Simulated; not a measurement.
A self-consistent single point of ZrTiCo4 (P1, 6 atoms in the cell) with the unnamed code

Computed with PBEsol, default PAW files made with PBE (plane waves; the unnamed code).

Input as run:

Input for the unnamed code:
```yaml
# ZrTiCo4
crystal:
  lattice:
    - [0.000000, 3.411470, 3.411470]
    - [3.411470, 0.000000, 3.411470]
    - [3.411470, 3.411470, 0.000000]
  atoms:
    - { symbol: Zr, position: [0.003697, 0.002013, -0.004689], spin: 1.0 }
    - { symbol: Ti, position: [0.250391, 0.246979, 0.254181], spin: 1.0 }
    - { symbol: Co, position: [0.627546, 0.621472, 0.127433], spin: 3.0 }
    - { symbol: Co, position: [0.620257, 0.119989, 0.630693], spin: 3.0 }
    - { symbol: Co, position: [0.618576, 0.630094, 0.626946], spin: 3.0 }
    - { symbol: Co, position: [0.129533, 0.629454, 0.615436], spin: 3.0 }
basis:
  ecutwfc: 420.0
kpoints:
  mp_grid:
    grid: [5, 5, 5]
hamiltonian:
  xc: pbesol
  pseudopotentials:
    kind: paw
magnetization:
  spin_polarized: true
scf:
  occupations:
    method: methfessel_paxton
    width: 0.272
output:
  forces: true
  eigenvalues: true
  stress: true
```

Output (repeated stretches shortened):

```
WARN dft: RAYON_NUM_THREADS=1 ignored (pool sized by the plan → 1); use --threads N
Pseudopotentials: kind: paw
Pseudopotential: Zr, paw, valence charge 12
Pseudopotential: Ti, paw, valence charge 12
Pseudopotential: Co, paw, valence charge 17
Crystal: 6 atoms, lattice volume = 79.406 Å³
Basis set: ecut = 420 eV, 1471 PW (Γ), exchange–correlation on 72×72×72 points (8 copies of the dense FFT grid, shifted against one another)
Bands: 64, of which v1, the nominal top of the filled ones, is band 46 counted from 1 (45 counted from 0)
Symmetry: 1 space group operations
Space group: P1 (ITA 1), of the structure as read, at distance tolerance 4.3e-5 Å
Magnetic group: BNS 1.1 (UNI 1), of the structure as read, at distance tolerance 4.3e-5 Å
k-points: 63 of 125 (time reversal used)
PAW frozen core: Zr, regenerated for the run's functional, and the local potential with it
PAW frozen core: Ti, regenerated for the run's functional, and the local potential with it
PAW frozen core: Co, regenerated for the run's functional, and the local potential with it
Initial density: superposition of atomic densities (chi_scale 0.1, normalization cell, long waves kept (reshape's long-wave potential 0.00 eV rms))
Starting moments: Σ|m| = 14 μB on 6 of 6 sites
Initial wavefunctions: pseudopotential atomic-orbital guess
Eigensolver: davidson
Functional: x = pbesol(κ = 0.804, μ = 0.12345679012345678), c = pbesol(β = 0.046)
SCF iter   1: F=—  HF=-26982.170462 eV  |F-HF|=—  |Δ(HF+E_count)|=         —  Δρ=2.63e-1 (↑2.63e-1 ↓9.34e-2)  dr2=1.82e1  dr2_m=2.19e1  M=4.405 μB ∫|m|=5.284 μB  β_m=0.30  ethr=3.10e-3  ⟨swp⟩=5.0  Hψ=23608  notcnv=0
Mixer restart at iter 1: flushing history
all-band conjugate gradients solve this SCF's bands
preconditioner: auto → Kerker (q_TF=auto, 2.796 Å⁻¹)
spin=Collinear: Kerker preconditioning applied to the charge; magnetization (m = ρ↑ − ρ↓) channel mixes plain (no charge-response kernel on spin).
SCF iter   2: F=—  HF=-26974.710727 eV  |F-HF|=—  |Δ(HF+E_count)|=    7.46e0  Δρ=1.31e-1 (↑1.31e-1 ↓1.11e-1)  dr2=2.13e0  dr2_m=1.03e1  M=4.293 μB ∫|m|=5.397 μB  β_m=0.47  ethr=3.10e-3  ⟨swp⟩=2.0  Hψ=16722  notcnv=0  defer=658
   [... lines left out ...]
SCF iter  27: F=—  HF=-26976.431808 eV  |F-HF|=—  |Δ(HF+E_count)|=   1.25e-6  S|Δr|=    0.00e0  Δρ=6.74e-5 (↑2.53e-5 ↓6.74e-5)  dr2=5.28e-6  dr2_m=4.26e-7  M=2.137 μB ∫|m|=3.705 μB  β_m=0.46  ethr=7.28e-9  ⟨swp⟩=2.0  Hψ=8994  notcnv=0  defer=604
SCF iter  28: F=—  HF=-26976.431808 eV  |F-HF|=—  |Δ(HF+E_count)|=   1.06e-7  S|Δr|=    0.00e0  Δρ=1.35e-5 (↑9.59e-6 ↓1.35e-5)  dr2=1.81e-7  dr2_m=5.39e-8  M=2.137 μB ∫|m|=3.707 μB  β_m=0.56  ethr=5.74e-9  ⟨swp⟩=1.0  Hψ=7452  notcnv=0  defer=604
SCF iter  29: F=—  HF=-26976.431808 eV  |F-HF|=—  |Δ(HF+E_count)|=   5.26e-8  S|Δr|=    0.00e0  Δρ=1.32e-5 (↑7.81e-6 ↓1.32e-5)  dr2=2.92e-7  dr2_m=1.79e-8  M=2.137 μB ∫|m|=3.708 μB  β_m=0.56  ethr=1.09e-10  ⟨swp⟩=9.6  Hψ=28080  notcnv=0
SCF iter  30: F=-26976.431808 eV  HF=-26976.431808 eV  |F-HF|=1.46e-8  |Δ(HF+E_count)|=   1.78e-9  S|Δr|=    0.00e0  Δρ=4.49e-6 (↑1.58e-6 ↓4.49e-6)  dr2=1.84e-8  dr2_m=3.62e-9  M=2.137 μB ∫|m|=3.708 μB  ethr=1.09e-10  ⟨swp⟩=1.9  Hψ=22004  notcnv=0
SCF 1 converged in 30 iterations: F = -26976.431808 eV  dr2 = 1.84e-8
WARN: the starting moments were not kept: 2 of 6 ended reversed and 4 kept their direction, counting a site from 0.1 of the cell's largest site moment …
Stability not checked (fill_not_monotonic)
SCF converged after 30 iterations
Magnetization: 2.1370 μB (47.0685 up, 44.9315 down)
Absolute magnetization: 3.7083 μB (∫|ρ↑−ρ↓|, with the PAW one-centre terms)
Spin contamination: 0.2466 ħ² per cell (⟨S²⟩ above its minimum at these occupations)
Per-site moments (μB) at R_I (Å): [(-0.14961123451303185, 1.1465699332503931), (-0.3475535724421804, 1.1507285424955265), (0.7349816968321123, 0.9812668890179488), (0.7274862003060821, 0.9803857415234704), (0.7262434545179516, 0.9803857415234704), [...]
Free energy (F): -26976.431808 eV
Harris-Foulkes:  -26976.431808 eV  (|F-HF|=1.46e-8)
Internal energy: -26976.444521 eV  (E = F + TS)
E sigma→0 (E₀):  -26976.434986 eV
Entropy (-TS):   0.012713 eV (2.119 meV/atom)
Fermi energy:    17.146611 eV
Step filling:    the computed levels leave a gap of 0.0002 eV = 0.0 smearing widths
--- Per-component energies (eV) ---
  E_band       = -1242.105317
  E_kinetic    = 2428.763176
  E_local      = -14428.696048  (includes V_loc(G=0)·N_el)
   [... lines left out ...]
  max |Σ_I F_I| component: 5.82e-6 eV/Å
--- Stress (GPa, compression-positive) ---
       -9.935031       0.219909      -0.383886
        0.219909     -10.081767      -0.025761
       -0.383886      -0.025761      -9.977145
  P = ⅓ Tr σ = -9.9980 GPa (-99.980 kbar)
  The stress holds the Pulay correction. Without it, at fixed plane waves, as pw.x and ABINIT print it: P = -10.1136 GPa
--- Band table (eV; the first three rows and the last of 126) ---
  k-point 0 ↑: bands = ["-77.9400", "-77.8886", "-77.8853", "-77.8803", "-41.6344", "-41.4068", "-41.4016", "-41.4006", "-41.3145", "-41.3130", "-41.2044", "-41.2039", "-41.2006", "-41.1862", "-41.1842", "-41.1803", "-39.6279", "-31.2163", [...]
  k-point 1 ↑: bands = ["-77.9363", "-77.8902", "-77.8872", "-77.8807", "-41.6120", "-41.4045", "-41.3931", "-41.3918", "-41.3087", "-41.3071", "-41.2296", "-41.2089", "-41.2073", "-41.1951", "-41.1895", "-41.1846", "-39.6275", "-31.2161", [...]
  k-point 2 ↑: bands = ["-77.9284", "-77.8972", "-77.8879", "-77.8810", "-41.5692", "-41.3975", "-41.3793", "-41.3767", "-41.2911", "-41.2842", "-41.2768", "-41.2419", "-41.2398", "-41.1995", "-41.1938", "-41.1848", "-39.6267", "-31.2159", [...]
  k-point 62 ↓: bands = ["-77.0611", "-77.0431", "-77.0252", "-77.0166", "-40.6664", "-40.5502", "-40.5180", "-40.5079", "-40.4861", "-40.4648", "-40.4348", "-40.4189", "-40.4100", "-40.3746", "-40.3654", "-40.3465", "-39.9327", "-31.3147", [...]
```

The run converged in 30 iterations.

The starting cell comes from a database of computed structures (which also holds hypothetical and non-ambient phases and stackings), without a prior relaxation at this level. Its atoms were displaced at random from the sites of space group no. 216. The moments shrank to a small part of their start, a low-spin state that need not be the lowest. The program warned that a starting moment was not kept. With a pressure of about -10 GPa the cell is away from its equilibrium volume at this level. The unnamed code's pressure includes its estimate of the finite-basis (Pulay) stress.

Cost on one core of a shared machine: roughly 4 min.
